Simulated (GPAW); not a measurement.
## A self-consistent single point of Li₄Ti₃O₈ (P1, 15 atoms in the cell) with GPAW

Level of theory: PBEsol, GPAW PAW datasets PBEsol (made by gpaw-setup) (plane waves; GPAW).

Input:

```python
from ase import Atoms
from ase.units import GPa
from gpaw import GPAW

atoms = Atoms(['Li', 'Li', 'Li', 'Li', 'Ti', 'Ti', 'Ti', 'O', 'O', 'O', 'O', 'O', 'O', 'O', 'O'],
              cell=[[5.098225, -2.979545, 0.000000],
                    [5.098225, 2.979545, 0.000000],
                    [-3.520963, 0.000000, 4.867632]],
              scaled_positions=[[0.504779, 0.510841, 0.504941],
                                [0.024529, 0.480405, -0.000950],
                                [0.483240, -0.007633, -0.000962],
                                [-0.020706, 0.002234, 0.005075],
                                [0.021204, 0.482428, 0.486041],
                                [0.498015, 0.017832, 0.507658],
                                [-0.013756, 0.033341, 0.508192],
                                [0.781163, 0.751527, 0.271653],
                                [0.231067, 0.242008, 0.739616],
                                [0.738271, 0.754480, 0.744027],
                                [0.270219, 0.258118, 0.272990],
                                [0.768802, 0.216551, 0.730351],
                                [0.232675, 0.771206, 0.274668],
                                [0.752983, 0.241716, 0.244200],
                                [0.227515, 0.744948, 0.712500]],
              pbc=True)

calc = GPAW(mode={'name': 'pw', 'ecut': 900},
            xc='PBEsol',
            kpts={'size': (4, 4, 4), 'gamma': True},
            occupations={'name': 'fermi-dirac', 'width': 0.0},
            nbands=-6,
            convergence={'density': 1e-05, 'bands': -4},
            symmetry={'symmorphic': False, 'tolerance': 0.0005},
            maxiter=120,
            txt='-')

atoms.calc = calc

energy = atoms.get_potential_energy()
print('Energy (eV):', round(energy, 6))
forces = atoms.get_forces()
print('Forces (eV/Ang):')
print(forces.round(5))
stress = atoms.get_stress()
print('Stress (GPa, Voigt):', (stress / GPa).round(4))
```

Log, with long lists cut:

```
Input parameters:
  convergence: {bands: -4,
                density: 1e-05}
  kpts: {gamma: True,
         size: (4, 4, 4)}
  maxiter: 120
  mode: {ecut: 900,
         name: pw}
  nbands: -6
  occupations: {name: fermi-dirac,
                width: 0.0}
  symmetry: {symmorphic: False,
             tolerance: 0.0005}
  xc: PBEsol

species:
  Li:
    name: Lithium
    Z: 3.0
    valence: 1
    core: 2
    charge: 0.0
    file: Li.PBEsol.gz

    # Using partial waves for Li as LCAO basis

  Ti:
    name: Titanium
    Z: 22.0
    valence: 12
    core: 10
    charge: 0.0
    file: Ti.PBEsol.gz

    # Using partial waves for Ti as LCAO basis

  O:
    name: Oxygen
    Z: 8.0
    valence: 6
    core: 2
    charge: 0.0
    file: O.PBEsol.gz

    # Using partial waves for O as LCAO basis

Reference energy: -86669.121928  # eV

Spin-paired calculation

Convergence criteria:
 Maximum [total energy] change in last 3 cyles: 0.0005 eV / valence electron
 Maximum integral of absolute [dens]ity change: 1e-05 electrons / valence electron
 Maximum integral of absolute [eigenst]ate change: 4e-08 eV^2 / valence electron
 Maximum number of scf [iter]ations: 120

Symmetries present (total): 1
Symmetries with fractional translations: 0
64 k-points: 4 x 4 x 4 Monkhorst-Pack grid + [1/8,1/8,1/8]
36 k-points in the irreducible part of the Brillouin zone
       k-points in crystal coordinates                weights
   0:     0.00000000    0.00000000    0.00000000          1/64
   1:     0.00000000    0.00000000    0.25000000          2/64
   2:     0.00000000    0.00000000    0.50000000          1/64
   3:     0.00000000    0.25000000   -0.25000000          2/64
   4:     0.00000000    0.25000000    0.00000000          2/64
   5:     0.00000000    0.25000000    0.25000000          2/64
   6:     0.00000000    0.25000000    0.50000000          2/64
   7:     0.00000000    0.50000000    0.00000000          1/64
   8:     0.00000000    0.50000000    0.25000000          2/64
   9:     0.00000000    0.50000000    0.50000000          1/64
          ...
  35:     0.50000000    0.50000000    0.50000000          1/64

Wave functions: Plane wave expansion
  Cutoff energy: 900.000 eV
  Number of coefficients (min, max): 9038, 9101
  Pulay-stress correction: 0.000000 eV/Ang^3 (de/decut=0.000000)

Occupation numbers: # Zero width

Eigensolver

Densities:
  Coarse grid: 42*42*42 grid
  Fine grid: 84*84*84 grid
  Total Charge: 0.000000

Density mixing:
  Method: separate
  Backend: pulay
  Linear mixing parameter: 0.05
  old densities: 5
  Damping of long wavelength oscillations: 50

Hamiltonian:
  XC and Coulomb potentials evaluated on a 84*84*84 grid
  External potential:
    NoExternalPotential

XC parameters: PBEsol with 2 nearest neighbor stencil

Number of atoms: 15
Number of atomic orbitals: 87
Number of bands in calculation: 50
Number of valence electrons: 88
Bands to converge: 46

Density initialized from atomic densities
  50 bands from LCAO basis set

Atomic positions and initial magnetic moments

Positions:
   0 Li     3.399981    0.018062    2.457867    ( 0.0000,  0.0000,  0.0000)
   1 Li     2.577612    1.358303   -0.004624    ( 0.0000,  0.0000,  0.0000)
   2 Li     2.428139   -1.462578   -0.004683    ( 0.0000,  0.0000,  0.0000)
   3 Li    -0.112043    0.068351    0.024703    ( 0.0000,  0.0000,  0.0000)
   4 Ti     0.856297    1.374238    2.365869    ( 0.0000,  0.0000,  0.0000)
   5 Ti     0.842459   -1.430727    2.471092    ( 0.0000,  0.0000,  0.0000)
   6 Ti    -1.689476    0.140328    2.473692    ( 0.0000,  0.0000,  0.0000)
   7 O      6.857518   -0.088302    1.322307    ( 0.0000,  0.0000,  0.0000)
   8 O     -0.192318    0.032599    3.600179    ( 0.0000,  0.0000,  0.0000)
   9 O      4.990689    0.048295    3.621650    ( 0.0000,  0.0000,  0.0000)
  10 O      1.732393   -0.036055    1.328815    ( 0.0000,  0.0000,  0.0000)
  11 O      2.452012   -1.645457    3.555080    ( 0.0000,  0.0000,  0.0000)
  12 O      4.150915    1.604577    1.336983    ( 0.0000,  0.0000,  0.0000)
  13 O      4.211380   -1.523343    1.188676    ( 0.0000,  0.0000,  0.0000)
  14 O      2.449149    1.541715    3.468188    ( 0.0000,  0.0000,  0.0000)

Unit cell:
           periodic     x           y           z      points  spacing
  1. axis:    yes    5.098225   -2.979545    0.000000    42     0.1151
  2. axis:    yes    5.098225    2.979545    0.000000    42     0.1151
  3. axis:    yes   -3.520963    0.000000    4.867632    42     0.1159

  Lengths:   5.905048   5.905048   6.007580
  Angles:  120.398295 120.398295  60.606415

Effective grid spacing dv^(1/3) = 0.1259

     iter     time        total  log10-change:
                         energy   eigst   dens
iter:   1 --:--:--  -127.233607   +0.33
iter:   2 --:--:--  -121.599145   -0.64  -0.90
iter:   3 --:--:--  -110.594672   +0.64  -0.96
iter:   4 --:--:--  -111.954536   -0.54  -1.34
iter:   5 --:--:--  -112.702604   -1.41  -1.29
iter:   6 --:--:--  -111.819854   -0.02  -1.30
iter:   7 --:--:--  -111.662832   -0.89  -1.91
iter:   8 --:--:--  -111.670817   -1.19  -1.95
iter:   9 --:--:--  -111.653466c  -1.75  -2.05
iter:  10 --:--:--  -111.614214   -2.04  -2.08
iter:  11 --:--:--  -111.630501c  -1.35  -2.22
iter:  12 --:--:--  -111.595913c  -2.26  -2.43
iter:  13 --:--:--  -111.587042c  -2.30  -2.64
iter:  14 --:--:--  -111.599512c  -2.37  -2.77
iter:  15 --:--:--  -111.586615c  -2.66  -2.69
iter:  16 --:--:--  -111.586495c  -2.85  -3.11
   [... 13 lines left out ...]
iter:  30 --:--:--  -111.586605c  -4.78  -4.30
iter:  31 --:--:--  -111.586605c  -4.84  -4.42
iter:  32 --:--:--  -111.586605c  -4.83  -4.58
iter:  33 --:--:--  -111.586604c  -4.94  -4.73
iter:  34 --:--:--  -111.586604c  -5.17  -4.78
iter:  35 --:--:--  -111.586604c  -5.18  -5.05c
iter:  36 --:--:--  -111.586604c  -5.27  -5.18c
iter:  37 --:--:--  -111.586604c  -5.57  -5.27c
iter:  38 --:--:--  -111.586604c  -5.67  -5.37c
iter:  39 --:--:--  -111.586604c  -5.87  -5.39c
iter:  40 --:--:--  -111.586604c  -5.99  -5.46c
   [... 9 lines left out ...]
iter:  50 --:--:--  -111.586604c  -6.94  -6.65c
iter:  51 --:--:--  -111.586604c  -6.97  -6.74c
iter:  52 --:--:--  -111.586604c  -7.18  -6.91c
iter:  53 --:--:--  -111.586604c  -7.27  -7.00c
iter:  54 --:--:--  -111.586604c  -7.33  -7.10c
iter:  55 --:--:--  -111.586604c  -7.59c -7.14c

Converged after 55 iterations.

Dipole moment: (-7.986453, -3.320170, -0.057352) |e|*Ang

Energy contributions relative to reference atoms: (reference = -86669.121928)

Kinetic:        +84.786909
Potential:     -104.524089
External:        +0.000000
XC:             -94.205542
Entropy (-ST):   +0.000000
Local:           +2.356117
SIC:             +0.000000
--------------------------
Free energy:   -111.586604
Extrapolated:  -111.586604

Showing only first 2 kpts
 Kpt  Band  Eigenvalues  Occupancy
  0    42      3.63265    2.00000
  0    43      3.75532    2.00000
  0    44      5.01879    0.00000
  0    45      5.56990    0.00000

  1    42      3.46706    2.00000
  1    43      3.66241    2.00000
  1    44      5.12262    0.00000
  1    45      5.70226    0.00000

Fermi level: 4.38705

Gap: 1.263 eV
Transition (v -> c):
  (s=0, k=0, n=43, [0.00, 0.00, 0.00]) -> (s=0, k=0, n=44, [0.00, 0.00, 0.00])
No difference between direct/indirect transitions
Energy (eV): -111.586604

Forces in eV/Ang:
  0 Li    0.31410    0.38481   -0.05785
  1 Li    0.33264    0.69725    0.38196
  2 Li    0.19196   -0.52756   -0.17312
  3 Li   -0.27081   -0.41686   -0.31947
  4 Ti    1.77534    3.46522    0.56950
  5 Ti   -1.99863   -3.15206    0.05827
  6 Ti   -1.43972   -2.05166   -2.52648
  7 O    -1.36344    0.83820    1.31971
  8 O     1.93413   -0.11523   -1.40767
  9 O     1.73732    0.28835   -2.01222
 10 O    -1.96900   -0.12813    1.13057
 11 O    -0.78339    0.50180   -0.67262
 12 O     1.99031    0.97082    1.64602
 13 O     0.75166   -1.28065    2.75393
 14 O    -1.20247    0.52569   -0.69054

Stress tensor:
     0.068977     0.011968    -0.007854
     0.011968     0.056544    -0.007312
    -0.007854    -0.007312     0.075293
Stress (GPa, Voigt): [11.0514  9.0593 12.0633 -1.1714 -1.2583  1.9175]
```

The run converged in 55 iterations. GPAW prints stress with tension positive.

At such cutoffs GPAW's stress carries a finite-basis (Pulay) error, which enters relaxed cells too; its log prints stress with tension positive.

The starting cell comes from a database of computed structures (which also holds hypothetical and non-ambient phases and stackings), without a prior relaxation at this level. Its atoms were displaced at random from the sites of space group no. 12. Forces in this geometry exceed 1 eV/Å.

Cost on one core of a shared machine: roughly 30 min.
